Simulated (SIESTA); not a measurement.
A self-consistent single point of CdSe (P6_3mc, 8 atoms in the cell) with SIESTA.

Method of the run: GGA PBE with spin-orbit coupling, numerical atomic orbitals DZP, PseudoDojo PBE fully relativistic norm-conserving potentials (rewritten from UPF to PSML) run with SIESTA.

```xyz
8
Lattice="4.3631 0.0000 0.0000 -2.1816 3.7786 0.0000 0.0000 0.0000 14.2838" Properties=species:S:1:pos:R:3 pbc="T T T"
Cd     0.0000     0.0000     0.0000
Cd     0.0000     0.0000     7.1419
Cd     2.1816     1.2595    10.7154
Cd     0.0000     2.5191     3.5735
Se     0.0000     0.0000    11.6007
Se     0.0000     0.0000     4.4588
Se     2.1816     1.2595     8.0459
Se     0.0000     2.5191     0.9040
```

Reference input (self-consistent single point, DFT, GGA PBE, numerical atomic orbitals DZP, PseudoDojo PBE standard norm-conserving potentials (rewritten from UPF to PSML)): XC.functional = GGA; XC.authors = PBE; potentials = PseudoDojo PBE standard; PAO.BasisSize = DZP; PAO.EnergyShift = 0.005 Ry; MeshCutoff = 350 Ry; kgrid.MonkhorstPack = 4 4 1; OccupationFunction = MP; OccupationMPOrder = 0; ElectronicTemperature = 0.136 eV; MaxSCFIterations = 150; SCF.Mixer.Method = Pulay. This run's input differs from it in these lines:

```diff
@@ -1,2 +1,2 @@
-# files in the folder: Cd.psml Se.psml (PseudoDojo PBE standard)
+# files in the folder: Cd.psml Se.psml (PseudoDojo PBE fully relativistic)
 SystemName  CdSe
@@ -41,2 +41,13 @@
 ElectronicTemperature        0.136 eV
+Spin                         spin-orbit
+%block DM.InitSpin
+  1 0.00 0.00 0.00
+  2 0.00 0.00 0.00
+  3 0.00 0.00 0.00
+  4 0.00 0.00 0.00
+  5 0.00 0.00 0.00
+  6 0.00 0.00 0.00
+  7 0.00 0.00 0.00
+  8 0.00 0.00 0.00
+%endblock DM.InitSpin
```

Output (repeated stretches shortened):

```
        iscf     Eharris(eV)        E_KS(eV)     FreeEng(eV)     dDmax    Ef(eV) dHmax(eV)
   scf:    1   -32240.865273   -32264.452585   -32264.452585  0.771317 -3.928980  9.541070
     spin moment: {S} , |S| = {    0.00000    0.00000    0.00000 }     0.00000
   scf:    2   -32274.217933   -32269.827949   -32269.827949  0.085345 -3.990628  4.901756
     spin moment: {S} , |S| = {    0.00000    0.00000    0.00000 }     0.00000
   scf:    3   -32272.465945   -32271.611234   -32271.611288  0.084046 -4.040449  0.580906
     spin moment: {S} , |S| = {   -0.00000   -0.00000   -0.00000 }     0.00000
   [... lines left out ...]
     spin moment: {S} , |S| = {   -0.00000   -0.00000   -0.00000 }     0.00000
   scf:    8   -32271.619527   -32271.619745   -32271.619799  0.000214 -4.162326  0.027921
     spin moment: {S} , |S| = {    0.00000    0.00000   -0.00000 }     0.00000
   scf:    9   -32271.620298   -32271.619794   -32271.619848  0.000607 -4.164251  0.000069
     spin moment: {S} , |S| = {   -0.00000   -0.00000   -0.00000 }     0.00000
   scf:   10   -32271.619794   -32271.619794   -32271.619848  0.000001 -4.164249  0.000032
     spin moment: {S} , |S| = {    0.00000    0.00000    0.00000 }     0.00000
SCF Convergence by DM+H criterion
max |DM_out - DM_in|         :     0.0000011627
max |H_out - H_in|      (eV) :     0.0000319967
SCF cycle converged after 10 iterations

Using DM_out to compute the final energy and forces

siesta: E_KS(eV) =           -32271.6198

siesta: E_KS - E_eggbox =    -32271.6198

siesta: Atomic forces (eV/Ang):
     1   -0.000072    0.000041   -0.004973
     2    0.000072   -0.000041   -0.004973
     3   -0.000082    0.000047   -0.021412
     4    0.000082   -0.000047   -0.021412
     5    0.000071   -0.000041    0.092407
     6   -0.000071    0.000041    0.092408
     7   -0.000058    0.000033   -0.062362
     8    0.000058   -0.000033   -0.062362
   Tot   -0.000000    0.000000    0.007321
   Max    0.092408
   Res    0.032802    sqrt( Sum f_i^2 / 3N )
   Max    0.092408    constrained

   [... lines left out ...]
siesta: FreeEng =    -32271.619848
   [... lines left out ...]
siesta:    -0.003321    0.000145   -0.000000
siesta:     0.000145   -0.003154    0.000000
siesta:    -0.000000    0.000000   -0.000744

siesta: Cell volume =        235.491096 Ang**3

siesta: Pressure (static):
siesta:                Solid            Molecule  Units
siesta:           0.00002621          0.00001786  Ry/Bohr**3
siesta:           0.00240634          0.00163984  eV/Ang**3
siesta:           3.85538208          2.62731549  kBar
```

The run converged in 10 iterations. Against the reference run the pressure goes from 0.73 to 0.39 GPa, the largest force stays at 0.092 eV/Å and the gap on the mesh goes from 0.753 to 0.632 eV. The full log also holds: “initDM: WARNING: atom 1 has a closed-shell and cannot be polarized”. The full log also holds: “initDM: WARNING: atom 2 has a closed-shell and cannot be polarized”.

The starting cell was generated: these elements placed on a structure prototype, without a prior relaxation; it need not be a known phase or ordering of this composition. Values carry the incompleteness of an atom-centred basis.

Cost on one core of a shared machine: roughly 70 s.
